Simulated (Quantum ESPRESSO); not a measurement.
Field gradients of KH from PBE PAW (JTH datasets; density from pw.x of a modified build of Quantum ESPRESSO, gradients reconstructed from it by a script), 30 Ha, k-mesh 7×7×7 through Γ:

```
CELL_PARAMETERS angstrom
      0.00000     2.85043     2.80789
      2.85043     0.00000     2.80789
      2.85043     2.85043     0.00000
ATOMIC_POSITIONS crystal
  K  0.00000 0.00000 0.00000
  H  0.50000 0.50000 0.50000
```
The cell was made here from a computed Materials Project entry: strained by -1 % along the cube axis and by +0.5 % across it, atoms relaxed (PBE without dispersion, pw.x of Quantum ESPRESSO, symmetry kept). The parent is KH in Fm-3m; whether this form has been observed was not checked. Stability against distortions was not tested.

Vzz is the sum of three terms, each taken along its main axis: the smooth valence density, the ions (nucleus and frozen core) with the augmentation charges of all other spheres, and the all-electron minus smooth density in the atom's own sphere. The split hangs on the datasets.  Cores are frozen. Against all-electron runs on small test molecules, this scheme's |Vzz| missed by +10 % on K.

```tsv
site	smooth valence density	ions and other spheres	own sphere	Vzz (a.u.)
K (atom 1)	-0.003	0.001	…	…
```

Task: Fill in the missing entries.

Result: 
- K (atom 1), own sphere: -0.027
- K (atom 1), Vzz (a.u.): -0.029
